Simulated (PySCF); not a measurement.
Ligand exchange on a metal centre used in film growth or etching (Cd N(CH3)2-Br). All species are isolated molecules in the gas phase. One relaxed conformer stands for each flexible species; it need not be the lowest.

Calculation: PySCF with TPSSh-D3(BJ)/def2-TZVP // TPSS-D3(BJ)/def2-SVP. 

| species | mean distance from the central atom to its bonded neighbours (Å) | LUMO (eV) | charge on the central atom (Mulliken) (e) |
|---|---|---|---|
| 0 of 2 N(CH3)2 replaced by Br ([Cd(N(CH3)2)2]) | 2.014 | -1.01 | 0.59 |
| 1 of 2 N(CH3)2 replaced by Br ([Cd(N(CH3)2)(Br)]) | ? | -1.89 | ? |
| 2 of 2 N(CH3)2 replaced by Br ([Cd(Br)2]) | 2.419 | -2.76 | 0.73 |

Some entries are withheld; supply them.


- 1 of 2 N(CH3)2 replaced by Br ([Cd(N(CH3)2)(Br)]), mean distance from the central atom to its bonded neighbours (Å): 2.230
- 1 of 2 N(CH3)2 replaced by Br ([Cd(N(CH3)2)(Br)]), charge on the central atom (Mulliken) (e): 0.66
